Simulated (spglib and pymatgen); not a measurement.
Space group I4/mmm (No. 139); a = 3.538 Å, b = 3.538 Å, c = 9.435 Å, α = 90.00°, β = 90.00°, γ = 90.00°

```tsv
atom	site	symmetry	x	y	z
Tb	2a	4/mmm	0.0000	0.0000	0.0000
Co	4d	-4m2	0.0000	0.5000	0.2500
B	4e	4mm	0.0000	0.0000	0.3446
```

**Question.** Do the factor-group analysis of the Γ-point phonons.

**Answer.** Point group 4/mmm, 5 atoms in the primitive cell, 15 modes. Γ = A1g + B1g + 2Eg + 3A2u + 3Eu. Acoustic: A2u + Eu. IR active: 2A2u + 2Eu. Raman active: A1g + B1g + 2Eg. Silent: none. (Labels as in phonopy's character tables, standard setting.)

**Question.** State what symmetry allows for the dielectric, piezoelectric and elastic tensors.

**Answer.** 
- Point group = 4/mmm
- Centre of inversion = yes
- Chiral (Sohncke) group = no
- Spontaneous polarisation = forbidden
- Dielectric tensor = 2 independent; non-zero ε11, ε22, ε33
- Piezoelectric tensor = all zero
- Elastic tensor = 6 independent; non-zero C11, C12, C13, C22, C23, C33, C44, C55, C66

(Cartesian frame: a along x, b in the xy plane; Voigt indices.)

The structure is the DFT-relaxed one (GGA, GGA+U or r2SCAN) of Materials Project entry mp-3893. Analysis: spglib and pymatgen, 0.01 Å.
